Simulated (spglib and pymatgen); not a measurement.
```cif
data_Ce4S12Sc4
_chemical_formula_sum 'Ce4 Sc4 S12'
_space_group_name_H-M_alt 'Pnma'
_space_group_IT_number 62
_space_group_name_Hall '-P 2ac 2n'
_cell_length_a 7.18961
_cell_length_b 9.59405
_cell_length_c 6.52667
_cell_angle_alpha 90.000
_cell_angle_beta 90.000
_cell_angle_gamma 90.000
loop_
_atom_site_label
_atom_site_type_symbol
_atom_site_symmetry_multiplicity
_atom_site_Wyckoff_symbol
_atom_site_fract_x
_atom_site_fract_y
_atom_site_fract_z
_atom_site_occupancy
Ce1 Ce 4 c 0.09713 0.25000 0.03458 1
Sc1 Sc 4 b 0.00000 0.00000 0.50000 1
S1 S 8 d 0.31225 0.06068 0.32134 1
S2 S 4 c 0.03632 0.75000 0.37505 1
```

Problem. List the strongest reflections for Co Kα radiation (λ = 1.79026 Å).

Solution. Simulated powder pattern, Co Kα, λ = 1.79026 Å (kinematic, ideal powder, no thermal factors, no anomalous dispersion; the 30 strongest lines at most, above 1 %, up to 2θ = 90°):

| 2θ (°) | d (Å) | I/Imax (%) | hkl |
|---|---|---|---|
| 19.10 | 5.396 | 8.1 | (011) |
| 21.35 | 4.832 | 19 | (101) |
| 21.51 | 4.797 | 21 | (020) |
| 23.94 | 4.316 | 61 | (111) |
| 28.84 | 3.595 | 11 | (200) |
| 30.49 | 3.404 | 100 | (121) |
| 30.84 | 3.366 | 29 | (210) |
| 31.84 | 3.263 | 24 | (002) |
| 36.26 | 2.877 | 9.3 | (220) |
| 36.76 | 2.839 | 31 | (112) |
| 38.75 | 2.698 | 21 | (022) |
| 39.22 | 2.667 | 38 | (131) |
| 39.76 | 2.632 | 15 | (221) |
| 41.51 | 2.526 | 10 | (122) |
| 43.49 | 2.416 | 17 | (202) |
| 43.83 | 2.399 | 29 | (040) |
| 44.00 | 2.389 | 30 | (230) |
| 44.92 | 2.343 | 38 | (212) |
| 46.89 | 2.250 | 15 | (301) |
| 48.24 | 2.190 | 41 | (311) |
| 52.19 | 2.035 | 9.3 | (113) |
| 53.31 | 1.995 | 9.7 | (240) |
| 55.18 | 1.933 | 18 | (042) |
| 55.33 | 1.928 | 11 | (232) |
| 55.89 | 1.910 | 36 | (123) |
| 58.22 | 1.840 | 20 | (331) |
| 72.26 | 1.518 | 11 | (161) |
| 73.13 | 1.503 | 11 | (252) |
| 73.51 | 1.496 | 10 | (422) |
| 75.63 | 1.460 | 12 | (351) |

The structure is the DFT-relaxed one (GGA, GGA+U or r2SCAN) of Materials Project entry mp-20953. By spglib and pymatgen, symprec 0.01 Å.
